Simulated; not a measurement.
# S on Ni(111): change of the work function

Aim: the work function of Ni(111) at several coverages of S (fcc site), and the dipole that each adsorbate carries.

Method: plane-wave DFT, PBE, built-in PAW.

## 1. Starting point

The cell holds 4 atoms: 4 Ni. Cell: a = 2.489 Å, b = 2.489 Å, c = 24.097 Å, α = 90.0°, β = 90.0°, γ = 60.0°. Vacuum lies along c.

## 2. The clean slab

The bare slab comes first, as the zero from which every change is counted. The two lowest layers are held at bulk places and the upper ones relax. The dipole correction removes the false field that a one-sided slab makes across the periodic vacuum, so each face gets a flat vacuum level of its own.

input.yaml

```yaml
crystal:
  lattice:
    - [2.4890158698, 0.0, 0.0]
    - [1.2445079349, 2.1555509736, 0.0]
    - [0.0, 0.0, 24.0968188426]
  atoms:
    - { symbol: Ni, position: [0.0, 0.0, 0.3734932839], spin: 0.7 }
    - { symbol: Ni, position: [0.3333333333, 0.3333333333, 0.4578310946], spin: 0.7 }
    - { symbol: Ni, position: [0.6666666667, 0.6666666667, 0.5421689054], spin: 0.7 }
    - { symbol: Ni, position: [0.0, 0.0, 0.6265067161], spin: 0.7 }
magnetization:
  spin_polarized: true
kpoints:
  mp_grid: { grid: [12, 12, 1] }
hamiltonian:
  xc: pbe
scf:
  occupations: { method: fermi_dirac, width: 0.1 }
  convergence: { dr2_threshold: 1.0e-08 }
efield:
  axis: 3
  dipole_correction: true
  ramp_position: 0.97
  ramp_width: 0.06
relax:
  f_tol: 0.02
  max_steps: 60
  constraints: [{ sites: [0, 1] }]
output:
  write_potential: true
  write_density: true
  volumetric_format: npy
```

Run with:

```
$ dft run input.yaml --threads 4 --pin off --max-ram 6144MiB --backend cpu --events-out ev --progress --plain --runs-dir out
```

Numbers of over 12 decimals in the logs are rounded to 6 here.

Log:

```text
Engine: dft, aarch64-unknown-linux-gnu
Pseudopotentials: kind: paw
Pseudopotential: Ni, paw, valence charge 18, recommended cutoff 420 eV (normal), Ni.paw
Functional definition: PBE
  parameter kappa = 0.804
  parameter beta = 0.066725
  exchange = pbe_x(kappa = kappa, mu = beta*pi^2/3)
  correlation = pbe_c(beta = beta)
Crystal: 4 atoms, lattice volume = 129.284 Å³
Basis set: ecut = 420 eV, 2439 PW (Γ), exchange–correlation on 36×36×324 points (8 copies of the dense FFT grid, shifted against one another)
Bands: 45, of which v1, the nominal top of the filled ones, is band 36 counted from 1 (35 counted from 0)
Symmetry: 6 space group operations
k-points: 19 of 144 (time reversal used)
Non-local potential: Ni, projectors of the file, l = 0: 3, l = 1: 2, l = 2: 3, l = 3: 1
PAW form: soft (Blöchl's): semilocal exchange-correlation on the pseudo side does not see the compensation charge
PAW one-centre angular grid: Ni, 590 points (default); XC on 64 Gauss nodes
Initial density: superposition of atomic densities (neutral atoms: chi_scale 0, normalization atom)
Starting moments: Σ|m| = 2.8 μB on 4 of 4 sites
Initial wavefunctions: pseudopotential atomic-orbital guess
Functional: x = pbe(κ = 0.804, μ = 0.219515), c = pbe(β = 0.066725)
SCF iter   1: F=—  HF=-23353.905145 eV  |F-HF|=—  |Δ(HF+E_count)|=         —  Δρ=2.86e-2 (↑1.12e-2 ↓2.86e-2)  dr2=2.62e0  dr2_m=2.76e-1  M=2.997 μB ∫|m|=3.146 μB  β_m=1.00  ethr=3.10e-3  p=0.000 e·Å  D=3.58e-13 V/Å  ΔV_dip=-0.00 eV  dr2_dipole=4.80e-7  V_vac-E_F(+/−)=7.25/7.25 eV  ⟨swp⟩=10.9  Hψ=8806  notcnv=0  defer=16
Mixer restart at iter 1: flushing history
efield: sawtooth ramp at fractional position 0.9700 (set: `efield.ramp_position`, or a place that a band, a saddle search or an elastic batch's reference lends), width 0.0600; the density the first Hamiltonian is built on has a dipole p = 0.000 e·Å; the dipole correction subtracts the counter field D = 3.58e-13 V/Å, which shifts the + side's vacuum level by -0.00 eV against the − side's; the planar-averaged density in the ramp window peaks in size at 7.6e-6 e/Å³
preconditioner: auto → LDOS  [metal: Δε(μ)=0.005 eV  Ē_g=7.174 eV  σ=0.100 eV  W_gap=0.01  n_scr=18 (ndim 8)  ℏωp=20.7 eV  f_vac=0.604  D(μ)=7.90/eV (n_scr^D=102)]
spin=Collinear: LDOS preconditioning applied to the charge; magnetization (m = ρ↑ − ρ↓) channel mixes plain (no charge-response kernel on spin).
SCF iter   2: F=—  HF=-23354.537091 eV  |F-HF|=—  |Δ(HF+E_count)|=   6.32e-1  Δρ=1.21e-2 (↑1.21e-2 ↓9.37e-3)  dr2=4.70e-1  dr2_m=6.08e-3  M=2.950 μB ∫|m|=3.239 μB  β_m=0.32  ethr=3.10e-3  p=-0.000 e·Å  D=-1.18e-5 V/Å  ΔV_dip=0.00 eV  dr2_dipole=1.68e-7  V_vac-E_F(+/−)=6.45/6.45 eV  ⟨swp⟩=2.3  Hψ=2954  notcnv=0  defer=39
density mixer auto → msr1: a metal under ldos (density of states about μ 3.85 of a free-electron gas's, 18 screened modes)
SCF iter   3: F=—  HF=-23355.900691 eV  |F-HF|=—  |Δ(HF+E_count)|=    1.36e0  Δρ=6.31e-3 (↑6.31e-3 ↓4.98e-3)  dr2=1.22e-1  dr2_m=5.55e-3  M=2.942 μB ∫|m|=3.263 μB  β_m=0.52  ethr=6.53e-4  p=-0.000 e·Å  D=-2.13e-7 V/Å  ΔV_dip=0.00 eV  dr2_dipole=6.03e-9  V_vac-E_F(+/−)=6.01/6.01 eV  ⟨swp⟩=3.0  Hψ=2841  notcnv=0  defer=40
SCF iter   4: F=—  HF=-23357.393574 eV  |F-HF|=—  |Δ(HF+E_count)|=         —  Δρ=6.98e-3 (↑4.12e-3 ↓6.98e-3)  dr2=1.03e-1  dr2_m=3.75e-3  M=2.826 μB ∫|m|=3.215 μB  β_m=0.52  ethr=1.70e-4  p=-0.000 e·Å  D=-2.46e-6 V/Å  ΔV_dip=0.00 eV  dr2_dipole=3.15e-9  V_vac-E_F(+/−)=5.44/5.44 eV  ⟨swp⟩=3.7  Hψ=3872  notcnv=0  defer=38
SCF iter   5: F=—  HF=-23357.642354 eV  |F-HF|=—  |Δ(HF+E_count)|=   2.49e-1  Δρ=4.88e-3 (↑1.50e-3 ↓4.88e-3)  dr2=3.19e-2  dr2_m=5.57e-3  M=2.736 μB ∫|m|=3.135 μB  β_m=0.76  ethr=1.43e-4  p=0.000 e·Å  D=1.02e-6 V/Å  ΔV_dip=-0.00 eV  dr2_dipole=4.32e-9  V_vac-E_F(+/−)=5.26/5.26 eV  ⟨swp⟩=2.4  Hψ=2763  notcnv=0  defer=40
SCF iter   6: F=—  HF=-23357.693928 eV  |F-HF|=—  |Δ(HF+E_count)|=   5.16e-2  Δρ=2.88e-3 (↑1.47e-3 ↓2.88e-3)  dr2=1.26e-2  dr2_m=1.52e-3  M=2.669 μB ∫|m|=3.070 μB  β_m=0.86  ethr=4.44e-5  p=-0.000 e·Å  D=-5.89e-6 V/Å  ΔV_dip=0.00 eV  dr2_dipole=2.14e-8  V_vac-E_F(+/−)=5.15/5.15 eV  ⟨swp⟩=2.2  Hψ=2708  notcnv=0  defer=40
SCF iter   7: F=—  HF=-23357.694448 eV  |F-HF|=—  |Δ(HF+E_count)|=   5.20e-4  Δρ=2.31e-3 (↑1.35e-3 ↓2.31e-3)  dr2=9.68e-3  dr2_m=5.46e-4  M=2.662 μB ∫|m|=3.065 μB  β_m=0.72  ethr=1.75e-5  p=0.000 e·Å  D=1.37e-5 V/Å  ΔV_dip=-0.00 eV  dr2_dipole=5.06e-8  V_vac-E_F(+/−)=5.06/5.06 eV  ⟨swp⟩=2.7  Hψ=3609  notcnv=0  defer=46
SCF iter   8: F=—  HF=-23357.693229 eV  |F-HF|=—  |Δ(HF+E_count)|=   1.22e-3  Δρ=4.06e-4 (↑1.85e-4 ↓4.06e-4)  dr2=3.64e-4  dr2_m=1.71e-5  M=2.660 μB ∫|m|=3.064 μB  β_m=0.68  ethr=1.34e-5  p=-0.000 e·Å  D=-3.62e-6 V/Å  ΔV_dip=0.00 eV  dr2_dipole=1.02e-8  V_vac-E_F(+/−)=5.09/5.09 eV  ⟨swp⟩=2.0  Hψ=2577  notcnv=0  defer=48
SCF iter   9: F=—  HF=-23357.693190 eV  |F-HF|=—  |Δ(HF+E_count)|=   3.90e-5  Δρ=1.79e-4 (↑7.00e-5 ↓1.79e-4)  dr2=3.02e-5  dr2_m=1.70e-5  M=2.661 μB ∫|m|=3.067 μB  β_m=0.69  ethr=5.05e-7  p=0.000 e·Å  D=3.89e-6 V/Å  ΔV_dip=-0.00 eV  dr2_dipole=1.53e-8  V_vac-E_F(+/−)=5.09/5.09 eV  ⟨swp⟩=3.2  Hψ=3585  notcnv=0  defer=48
SCF iter  10: F=—  HF=-23357.693186 eV  |F-HF|=—  |Δ(HF+E_count)|=   3.73e-6  Δρ=5.06e-5 (↑4.29e-5 ↓5.06e-5)  dr2=1.84e-6  dr2_m=2.32e-6  M=2.661 μB ∫|m|=3.067 μB  β_m=0.80  ethr=4.19e-8  p=-0.000 e·Å  D=-3.67e-6 V/Å  ΔV_dip=0.00 eV  dr2_dipole=5.53e-9  V_vac-E_F(+/−)=5.08/5.08 eV  ⟨swp⟩=2.1  Hψ=2621  notcnv=0  defer=48
SCF iter  11: F=—  HF=-23357.693187 eV  |F-HF|=—  |Δ(HF+E_count)|=   9.70e-7  Δρ=2.05e-5 (↑1.28e-5 ↓2.05e-5)  dr2=6.07e-7  dr2_m=1.91e-7  M=2.661 μB ∫|m|=3.067 μB  β_m=0.87  ethr=2.55e-9  p=0.000 e·Å  D=7.88e-6 V/Å  ΔV_dip=-0.00 eV  dr2_dipole=2.87e-8  V_vac-E_F(+/−)=5.08/5.08 eV  ⟨swp⟩=2.1  Hψ=2535  notcnv=0  defer=48
SCF iter  12: F=—  HF=-23357.693187 eV  |F-HF|=—  |Δ(HF+E_count)|=   2.51e-7  Δρ=1.80e-5 (↑1.51e-5 ↓1.80e-5)  dr2=9.33e-7  dr2_m=1.72e-8  M=2.661 μB ∫|m|=3.067 μB  β_m=0.65  ethr=8.43e-10  p=-0.000 e·Å  D=-1.24e-5 V/Å  ΔV_dip=0.00 eV  dr2_dipole=7.47e-8  V_vac-E_F(+/−)=5.08/5.08 eV  ⟨swp⟩=2.5  Hψ=3401  notcnv=0  defer=48
SCF iter  13: F=—  HF=-23357.693187 eV  |F-HF|=—  |Δ(HF+E_count)|=   2.13e-7  Δρ=3.08e-6 (↑2.15e-6 ↓3.08e-6)  dr2=3.91e-8  dr2_m=2.54e-9  M=2.661 μB ∫|m|=3.067 μB  β_m=0.82  ethr=8.43e-10  p=-0.000 e·Å  D=-2.09e-6 V/Å  ΔV_dip=0.00 eV  dr2_dipole=9.96e-9  V_vac-E_F(+/−)=5.08/5.08 eV  ⟨swp⟩=2.1  Hψ=2507  notcnv=0  defer=48
[...]
density mixer auto → msr1: a metal under ldos (density of states about μ 3.54 of a free-electron gas's, 18 screened modes)
SCF iter   3: F=—  HF=-23357.695252 eV  |F-HF|=—  |Δ(HF+E_count)|=   3.47e-6  Δρ=3.61e-4 (↑3.61e-4 ↓2.26e-4)  dr2=1.98e-4  dr2_m=3.76e-5  M=2.664 μB ∫|m|=3.069 μB  β_m=0.44  ethr=1.15e-6  p=0.001 e·Å  D=1.05e-3 V/Å  ΔV_dip=-0.03 eV  dr2_dipole=3.96e-5  V_vac-E_F(+/−)=5.05/5.08 eV  ⟨swp⟩=1.8  Hψ=2163  notcnv=0  defer=48
SCF iter   4: F=—  HF=-23357.695307 eV  |F-HF|=—  |Δ(HF+E_count)|=   5.46e-5  Δρ=1.71e-4 (↑1.71e-4 ↓1.57e-4)  dr2=3.30e-5  dr2_m=2.06e-5  M=2.663 μB ∫|m|=3.067 μB  β_m=0.46  ethr=2.74e-7  p=0.001 e·Å  D=8.26e-4 V/Å  ΔV_dip=-0.02 eV  dr2_dipole=2.43e-8  V_vac-E_F(+/−)=5.06/5.08 eV  ⟨swp⟩=1.5  Hψ=1921  notcnv=0  defer=48
SCF iter   5: F=—  HF=-23357.695322 eV  |F-HF|=—  |Δ(HF+E_count)|=   1.50e-5  Δρ=7.39e-5 (↑5.22e-5 ↓7.39e-5)  dr2=5.11e-6  dr2_m=4.02e-6  M=2.662 μB ∫|m|=3.067 μB  β_m=0.61  ethr=4.58e-8  p=0.000 e·Å  D=6.00e-4 V/Å  ΔV_dip=-0.01 eV  dr2_dipole=8.35e-7  V_vac-E_F(+/−)=5.07/5.08 eV  ⟨swp⟩=2.1  Hψ=2952  notcnv=0  defer=48
SCF iter   6: F=—  HF=-23357.695328 eV  |F-HF|=—  |Δ(HF+E_count)|=   6.07e-6  Δρ=4.54e-5 (↑4.33e-5 ↓4.54e-5)  dr2=5.56e-6  dr2_m=7.72e-7  M=2.661 μB ∫|m|=3.066 μB  β_m=0.57  ethr=7.10e-9  p=0.000 e·Å  D=4.49e-4 V/Å  ΔV_dip=-0.01 eV  dr2_dipole=1.56e-7  V_vac-E_F(+/−)=5.07/5.08 eV  ⟨swp⟩=3.1  Hψ=3518  notcnv=0  defer=48
SCF iter   7: F=—  HF=-23357.695328 eV  |F-HF|=—  |Δ(HF+E_count)|=   4.70e-7  Δρ=2.52e-5 (↑2.52e-5 ↓1.49e-5)  dr2=2.59e-6  dr2_m=2.45e-7  M=2.661 μB ∫|m|=3.065 μB  β_m=0.52  ethr=7.10e-9  p=0.000 e·Å  D=3.65e-4 V/Å  ΔV_dip=-0.01 eV  dr2_dipole=9.20e-7  V_vac-E_F(+/−)=5.07/5.08 eV  ⟨swp⟩=2.1  Hψ=2796  notcnv=0  defer=48
SCF iter   8: F=—  HF=-23357.695328 eV  |F-HF|=—  |Δ(HF+E_count)|=   1.08e-7  Δρ=1.02e-5 (↑9.82e-6 ↓1.02e-5)  dr2=4.18e-8  dr2_m=1.01e-7  M=2.661 μB ∫|m|=3.065 μB  β_m=0.69  ethr=3.59e-9  p=0.000 e·Å  D=3.80e-4 V/Å  ΔV_dip=-0.01 eV  dr2_dipole=2.27e-9  V_vac-E_F(+/−)=5.07/5.08 eV  ⟨swp⟩=2.4  Hψ=2355  notcnv=0  defer=48
SCF iter   9: F=—  HF=-23357.695329 eV  |F-HF|=—  |Δ(HF+E_count)|=   1.88e-7  Δρ=4.90e-6 (↑4.07e-6 ↓4.90e-6)  dr2=1.37e-7  dr2_m=1.16e-8  M=2.660 μB ∫|m|=3.065 μB  β_m=0.62  ethr=5.81e-11  p=0.000 e·Å  D=3.76e-4 V/Å  ΔV_dip=-0.01 eV  dr2_dipole=2.33e-9  V_vac-E_F(+/−)=5.07/5.08 eV  ⟨swp⟩=3.1  Hψ=3695  notcnv=0  defer=48
SCF iter  10: F=—  HF=-23357.695329 eV  |F-HF|=—  |Δ(HF+E_count)|=   1.76e-9  Δρ=2.50e-6 (↑2.50e-6 ↓2.27e-6)  dr2=2.53e-8  dr2_m=3.14e-9  M=2.660 μB ∫|m|=3.065 μB  β_m=0.56  ethr=5.81e-11  p=0.000 e·Å  D=3.70e-4 V/Å  ΔV_dip=-0.01 eV  dr2_dipole=7.75e-9  V_vac-E_F(+/−)=5.07/5.08 eV  ⟨swp⟩=2.3  Hψ=3262  notcnv=0  defer=48
SCF iter  11: F=—  HF=-23357.695329 eV  |F-HF|=—  |Δ(HF+E_count)|=   3.96e-9  Δρ=1.37e-6 (↑1.37e-6 ↓1.25e-6)  dr2=3.07e-9  dr2_m=1.07e-9  M=2.660 μB ∫|m|=3.065 μB  β_m=0.56  ethr=3.52e-11  p=0.000 e·Å  D=3.74e-4 V/Å  ΔV_dip=-0.01 eV  dr2_dipole=4.12e-10  V_vac-E_F(+/−)=5.07/5.08 eV  ⟨swp⟩=2.0  Hψ=2494  notcnv=0  defer=48
SCF iter  12: F=—  HF=-23357.695329 eV  |F-HF|=—  |Δ(HF+E_count)|=  3.27e-11  Δρ=9.58e-7 (↑9.58e-7 ↓4.74e-7)  dr2=1.33e-9  dr2_m=5.63e-10  M=2.660 μB ∫|m|=3.065 μB  β_m=0.78  ethr=4.27e-12  p=0.000 e·Å  D=3.75e-4 V/Å  ΔV_dip=-0.01 eV  dr2_dipole=6.93e-11  V_vac-E_F(+/−)=5.07/5.08 eV  ⟨swp⟩=2.1  Hψ=2475  notcnv=0  defer=48
SCF iter  13: F=—  HF=-23357.695329 eV  |F-HF|=—  |Δ(HF+E_count)|=   1.54e-9  Δρ=2.68e-6 (↑4.01e-7 ↓2.68e-6)  dr2=1.69e-8  dr2_m=1.71e-9  M=2.660 μB ∫|m|=3.065 μB  β_m=0.89  ethr=1.84e-12  p=0.000 e·Å  D=3.77e-4 V/Å  ΔV_dip=-0.01 eV  dr2_dipole=1.12e-11  V_vac-E_F(+/−)=5.07/5.08 eV  ⟨swp⟩=2.0  Hψ=2430  notcnv=0  defer=48
SCF iter  14: F=-23357.695329 eV  HF=-23357.695329 eV  |F-HF|=3.15e-9  |Δ(HF+E_count)|=  7.89e-10  Δρ=9.53e-7 (↑4.16e-7 ↓9.53e-7)  dr2=3.21e-9  dr2_m=1.09e-10  M=2.660 μB ∫|m|=3.065 μB  ethr=1.84e-12  p=0.000 e·Å  D=3.78e-4 V/Å  ΔV_dip=-0.01 eV  dr2_dipole=6.19e-10  V_vac-E_F(+/−)=5.07/5.08 eV  ⟨swp⟩=6.3  Hψ=10600  notcnv=0
SCF 3 converged in 14 iterations: F = -23357.695329 eV  dr2 = 3.21e-9
relax step   3: F+E_penalty+E_count = -23357.69532856 eV  Δ(F+E_penalty+E_count) = -7.170e-4 eV  max|allowed force component| = 2.492e-3 eV/Å  Δτ_max = 0.0193 Å  (14 SCF iters, accepted)
NSCF: frozen V_eff on 19 k-points
the band table was solved once a step of the walk had ended and its energy, with any forces and stress, was formed, with the checks that follow a solve (9208 applications of the Hamiltonian). They found nothing against the state; the energy, forces and stress were not computed again (output.eigenvalues in the input reference)
WARN: The output density's exchange-correlation potential varies sharply where the density is thin. Do not read a vacuum level from v_tot or v_xc, or from such a field of the output density. On a cell that repeats whose density bears no net charge and no dipole along the vacuum's axis use v_es (v_loc + v_h of the components); under efield.dipole_correction with no amplitude use v_es + v_field, which holds any externa [...]
SCF converged after 14 iterations
Magnetization: 2.6604 μB (37.3302 up, 34.6698 down)
Absolute magnetization: 3.0681 μB (∫|ρ↑−ρ↓|, with the PAW one-centre terms)
Spin contamination: 0.0397 ħ² per cell (⟨S²⟩ above its minimum at these occupations)
Per-site moments (μB) at R_I (Å): [(0.697093, 1.026719), (0.715500, 1.024444), (0.716982, 1.017614), (0.700574, 1.017614)]
Free energy (F): -23357.695329 eV
Harris-Foulkes:  -23357.695329 eV  (|F-HF|=3.15e-9)
Internal energy: -23357.459514 eV  (E = F + TS)
E sigma→0 (E₀):  -23357.577421 eV
Entropy (-TS):   -0.235815 eV (-58.954 meV/atom)
Fermi energy:    2.806611 eV
Dipole field:    D = 0.000420 V/Å  (p = 0.000300 e·Å, saw-weighted, corrected)
Work function:   Φ+ = 5.0720 eV   Φ− = 5.0821 eV
Levels:          The Fermi level and band energies are counted from a zero that moves with the ramp; work functions are not
--- Per-component energies (eV) ---
  E_band       = -2233.047890
  E_kinetic    = 1126.070206
  E_local      = -172553.846970  (includes V_loc(G=0)·N_el)
  E_nonlocal   = 2547.333296
  E_hartree    = 84594.354199
  E_xc         = -336.334423
  E_vxc        = -433.429848  (∫ρ·V_xc dr)
  E_paw        = -6522.740071  (= ΣΔE_a)
  E_vpaw       = -2107.890488  (= ΣTr[D̂ρ^β])
  E_aug_tail   = 0.002094  (compensation charges beyond the density's cutoff)
  E_efield     = 0.000000  (sawtooth field / dipole correction)
  E_vefield    = 0.000307  (∫n·V_field dr)
  E_ewald      = 67787.702154
  E_smearing   = -0.235815  (= −TS)
  E_closure    = -0.000000  (closes the sum)
  Σ components = -23357.695329   (vs F -23357.695329, Δ=0.00e0)
--- Forces (eV/Å), atoms counted from 1 ---
  atom   1  Ni    -0.00000000    -0.00000000     0.14360102
  atom   2  Ni    -0.00000000     0.00000000    -0.14452175
  atom   3  Ni     0.00000000    -0.00000000    -0.00158484
  atom   4  Ni     0.00000000     0.00000000     0.00249224
  max |Σ_I F_I| component: 1.33e-5 eV/Å
--- Band table (eV; the first three rows and the last of 38) ---
  k-point 0 ↑: bands = [... 32 lower, 1.4980, 1.6464, 1.6464, 2.0208, 2.0208, 2.1301, 2.1788, 2.1788, ... 5 higher]
  k-point 1 ↑: bands = [... 32 lower, 1.4402, 1.5080, 1.6627, 1.6938, 1.8504, 2.0182, 2.1827, 2.7997, ... 5 higher]
  k-point 2 ↑: bands = [... 32 lower, 1.2167, 1.3936, 1.5035, 1.6730, 2.0108, 2.1822, 2.1914, 3.6577, ... 5 higher]
  k-point 18 ↓: bands = [... 32 lower, 2.7441, 2.8850, 2.8850, 2.8927, 7.8453, 8.0826, 8.0958, 8.8517, ... 5 higher]
--- Relaxed structure (3 steps of the walk, 3 accepted, 0 SCFs on fresh bases) ---
  F+E_penalty+E_count = -23357.69532856 eV   max|allowed force component| = 2.492e-3 eV/Å
  atoms:
    - { symbol: Ni, position: [0.0, 0.0, 0.373493] }
    - { symbol: Ni, position: [0.333333, 0.333333, 0.4578310946] }
    - { symbol: Ni, position: [0.666667, 0.666667, 0.541888] }
    - { symbol: Ni, position: [0, 0.0, 0.625102] }
```

It took 30 s on 4 threads of Arm Neoverse V1, shared host; peak memory 0.52 GiB; 1.8 min of CPU time.

Step by step:

```
step  energy less that of the first step (eV)  largest force component (eV/Å)
   1                                   0.0000                          0.1468
   2                                  -0.0014                          0.0868
   3                                  -0.0021                          0.0025
```

Forces are held to the 6 operations that the run works with; a distortion that breaks them can't arise in this run.

The atoms that moved most (Å):

```
atom     dx     dy      dz  length
 Ni4  0.000  0.000  -0.034   0.034
 Ni3  0.000  0.000  -0.007   0.007
```

Final coordinates:

```xyz
4
Lattice="2.4890 0.0000 0.0000 1.2445 2.1556 0.0000 0.0000 0.0000 24.0968" Properties=species:S:1:pos:R:3
Ni    0.0000    0.0000    9.0000
Ni    1.2445    0.7185   11.0323
Ni    2.4890    1.4370   13.0578
Ni    0.0000    0.0000   15.0630
```

This step gave:

| Property | Result |
| --- | --- |
| energy at zero smearing | -23357.5774 eV |
| total moment | 2.660 μB |
| site moments | 0.6971, 0.7155, 0.7170, 0.7006 μB |
| work function, upper face | 5.072 eV |
| dipole along the normal | 3.00e-4 e·Å |

Running mean over 2.032 Å of the planar mean; the ramp of the sawtooth is left out. Table of electron's electrostatic potential energy less the Fermi level by z:

z (Å), electron's electrostatic potential energy less the Fermi level (eV) and a bar from the least value:
```
      3.0        5.1 ##############################
      3.5        5.1 ##############################
      4.0        5.1 ##############################
      4.5        5.1 ##############################
      5.0        5.1 ##############################
      5.5        5.1 ##############################
      6.0        5.0 ##############################
      6.5        4.9 ##############################
      7.0        4.4 #############################
      7.5        2.2 #########################
      8.0       -3.2 ##############
      8.5       -8.4 ####
      9.0      -10.0 #
      9.5      -10.3 #
     10.0      -10.3 #
     10.5      -10.4 #
     11.0      -10.4 
     11.5      -10.4 
     12.0      -10.5 
     12.5      -10.5 
     13.0      -10.4 
     13.5      -10.5 
     14.0      -10.6 
     14.5      -10.5 
     15.0      -10.2 #
     15.5       -8.8 ####
     16.0       -4.0 #############
     16.5        1.7 ########################
     17.0        4.3 ############################
     17.5        4.9 ##############################
     18.0        5.0 ##############################
     18.5        5.1 ##############################
     19.0        5.1 ##############################
     19.5        5.1 ##############################
     20.0        5.1 ##############################
     20.5        5.1 ##############################
     21.0        5.1 ##############################
```

Site moment by atom:

```
atom  site moment (μB)
 Ni1             0.697
 Ni2             0.716
 Ni3             0.717
 Ni4             0.701
```

The relaxation took 3 steps and lowered the energy by 0.0021 eV; the largest force on the free atoms ends at 0.0025 eV/Å.

The work function of the upper face is 5.07 eV.

[end of part 1 of 3]

[Logs are printed without paths, hosts, clocks, repeated set-up lines and the standing remarks that a program may print on its own settings, such as how far it seeks lower states.]

[Hosts, paths, dates, database ids (printed as entryN), source tags and the programs' standing remarks are cut or masked in the printed files.]

[Maps of the electrostatic potential energy from the program leave out the sawtooth potential of an applied field or a dipole correction, so their vacuum need not be flat; planar profiles and work functions include it.]
